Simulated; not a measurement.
**Functionals side by side, with their cost (level): K3GaF6 (P1, 10 atoms in the cell)**

Cell: a = 6.1505 Å, b = 6.1505 Å, c = 6.1505 Å, α = 60.00°, β = 60.00°, γ = 60.00°.

Program: an electronic-structure code, default PAW files made with PBE; each row names its functional.

Base settings: basis.ecutwfc = 420 eV; kpoints.mp_grid.grid = 2 2 2; hamiltonian.xc = hse06; hamiltonian.pseudopotentials = {kind: paw} (the program's default PAW files); scf.occupations.method = fixed.

Differences are taken from HSE06, a reference of convenience: it is no measurement, and no ranking of the functionals follows.

Core times come from one kind of shared machine and are given to one figure; runs under 30 s give none.

The starting cell comes from a database of computed structures (which also holds hypothetical and non-ambient phases and stackings), without a prior relaxation at this level. Its atoms were displaced at random from the sites of space group no. 225. In the base run, forces exceed 1 eV/Å. The program's pressure includes its estimate of the finite-basis (Pulay) stress.

```tsv
level	gap on the mesh less reference (eV)	pressure less reference (GPa)	largest difference in the force on any atom (eV/Å)	core time / reference (rough)
PBEsol	-2.243	-0.47	0.273	–
PBE0	0.777	-0.05	0.006	1
HSE06	0.000	0.00	0.000	1
```

Keys are those of the program.
